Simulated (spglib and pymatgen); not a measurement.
Simulated powder pattern, Cu Kα, λ = 1.54184 Å (kinematic, ideal powder, no thermal factors, no anomalous dispersion; the 14 strongest lines at most, above 1 %, up to 2θ = 90°):

| 2θ (°) | I/Imax (%) |
|---|---|
| 18.01 | 3.3 |
| 26.46 | 3.7 |
| 31.46 | 2.1 |
| 36.49 | 24 |
| 39.00 | 27 |
| 41.56 | 100 |
| 53.04 | 2.4 |
| 54.47 | 14 |
| 65.67 | 15 |
| 72.39 | 17 |
| 77.53 | 2.2 |
| 79.10 | 17 |
| 80.78 | 12 |
| 83.77 | 2.5 |

Which structure gives this pattern?
(A) TiC, Fm-3m (No. 225), a = b = c = 4.3314 Å, α = β = γ = 90.00°
(B) TiGa, P4/mmm (No. 123), a = b = 2.7960 Å, c = 3.9529 Å, α = β = γ = 90.00°
(C) Ti3Ga, P6₃/mmc (No. 194), a = b = 5.6869 Å, c = 4.6189 Å, α = β = 90.00°, γ = 120.00°
(D) TiGa3, I4/mmm (No. 139), a = b = 3.7609 Å, c = 8.7369 Å, α = β = γ = 90.00°

C, Ti3Ga, P6₃/mmc (No. 194), a = b = 5.6869 Å, c = 4.6189 Å, α = β = 90.00°, γ = 120.00°

Other candidates: TiC, DFT-relaxed, Materials Project mp-631; TiGa3, DFT-relaxed, Materials Project mp-2731; TiGa, DFT-relaxed, Materials Project mp-2767.

Structure: Materials Project mp-30672, relaxed with DFT. Worked out with spglib and pymatgen to 0.01 Å.
